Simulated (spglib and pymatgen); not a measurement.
## LaMg4Cu in P-62m

Space group P-62m (No. 189); a = b = 10.368 Å, c = 4.478 Å, α = β = 90.00°, γ = 120.00°

```tsv
atom	site	symmetry	x	y	z
La	3f	m2m	0.0000	0.4070	0.0000
Mg	6k	m..	0.2960	0.4809	0.5000
Mg	3g	m2m	0.8350	0.8350	0.5000
Mg	3f	m2m	0.2526	0.2526	0.0000
Cu	1a	-62m	0.0000	0.0000	0.0000
Cu	2c	-6..	0.3333	0.6667	0.0000
```

Question: List all atoms of the conventional cell.

Answer: 18 atoms, in fractional coordinates:

```
atom       x       y       z
----  ------  ------  ------
La    0.0000  0.4070  0.0000
La    0.4070  0.0000  0.0000
La    0.5930  0.5930  0.0000
Mg    0.1849  0.7040  0.5000
Mg    0.2960  0.4809  0.5000
Mg    0.4809  0.2960  0.5000
Mg    0.5191  0.8151  0.5000
Mg    0.7040  0.1849  0.5000
Mg    0.8151  0.5191  0.5000
Mg    0.0000  0.1650  0.5000
Mg    0.1650  0.0000  0.5000
Mg    0.8350  0.8350  0.5000
Mg    0.0000  0.7474  0.0000
Mg    0.2526  0.2526  0.0000
Mg    0.7474  0.0000  0.0000
Cu    0.0000  0.0000  0.0000
Cu    0.3333  0.6667  0.0000
Cu    0.6667  0.3333  0.0000
```

The structure is the DFT-relaxed one (GGA, GGA+U or r2SCAN) of Materials Project entry mp-567932. Analysis: spglib and pymatgen, 0.01 Å.
